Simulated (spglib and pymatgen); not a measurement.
Film: Tb2ZnNi2, Immm (No. 71), a = 4.2348 Å, b = 5.3179 Å, c = 8.0696 Å, α = β = γ = 90.00°.

Substrate: InP, F-43m (No. 216), a = b = c = 5.9039 Å, α = β = γ = 90.00°; face (111).

Task: How well do low-index faces of Tb2ZnNi2 match InP (111)? Give a small common cell within about 3 % in length and 1 % in angle.

Result: This is not unique; one that fits is lattice matching after Zur and McGill, cells up to 250 Å², about 3 % in length and 1 % in angle, strain as put on the film; geometry alone, chemistry at the interface ignored.

```
film face  film meshes  substrate meshes  area (Å²)  side 1 (Å)  side 2 (Å)  angle (°)  strain 1 (%)  strain 2 (%)
---------  -----------  ----------------  ---------  ----------  ----------  ---------  ------------  ------------
(100)             none                 –          –           –           –          –             –             –
(010)                7                16      241.5        4.17       57.85       90.0          -1.4          +2.4
(001)                4                 6       90.6        4.17       21.69       90.0          -1.4          +2.0
(110)             none                 –          –           –           –          –             –             –
```

InP: The structure is the DFT-relaxed one (GGA, GGA+U or r2SCAN) of Materials Project entry mp-20351.

Structure: Materials Project mp-13535, relaxed with DFT. Analysis: spglib and pymatgen, 0.01 Å.
